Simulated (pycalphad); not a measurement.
Computed with pycalphad from the COST 507 light-alloy database (1999), at 1 atm. The database dates from 1999; later assessments differ in places, in temperatures and in the compounds included.

How does the equilibrium phase assembly of Al-0.11Zn-5.4Sn (at.%) change on cooling from 827 °C to 87 °C?


| T (°C) | phases above | phases below |
|---|---|---|
| 631.0 | liquid | fcc + liquid |
| 228.5 | fcc + liquid | bct (Sn) + fcc + liquid |
| 228.4 | bct (Sn) + fcc + liquid | bct (Sn) + fcc |
Changes were sought between steps of 20 K, so a narrower field can be missed.
